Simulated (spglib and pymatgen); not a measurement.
Space group P4/nmm, origin choice 1 (No. 129); a = b = 4.617 Å, c = 11.106 Å, α = β = γ = 90.00°

| atom | site | symmetry | x | y | z |
|---|---|---|---|---|---|
| Li | 2c | 4mm | 0.0000 | 0.5000 | 0.3770 |
| Li | 2a | -4m2 | 0.0000 | 0.0000 | 0.0000 |
| Pr | 2c | 4mm | 0.5000 | 0.0000 | 0.2674 |
| Sb | 2c | 4mm | 0.0000 | 0.5000 | 0.1468 |
| Sb | 2b | -4m2 | 0.5000 | 0.5000 | 0.5000 |

All Li atoms are moved by 0.15 Å along [111], the rest is kept.

Task: What space group results, and how do the sites split?

Result: Monoclinic, point group m (order 2, from 16), Pearson symbol mS20. (No energy is implied.) Sites in one of the equivalent settings:

Space group Cm (No. 8); a = 6.529 Å, b = 6.529 Å, c = 11.106 Å, α = 90.00°, β = 90.00°, γ = 90.00°

```csv
atom,site,symmetry,x,y,z
Li,2a,m,0.0116,0.5000,0.3886
Li,2a,m,0.0116,0.0000,0.6347
Li,4b,1,0.2616,0.2500,0.0116
Pr,2a,m,0.0000,0.5000,0.7326
Pr,2a,m,0.0000,0.0000,0.2674
Sb,2a,m,0.0000,0.0000,0.8532
Sb,2a,m,0.0000,0.5000,0.1468
Sb,4b,1,0.2500,0.2500,0.5000
```

The structure is the DFT-relaxed one (GGA, GGA+U or r2SCAN) of Materials Project entry mp-22446. (spglib and pymatgen; tolerance 0.01 Å.)
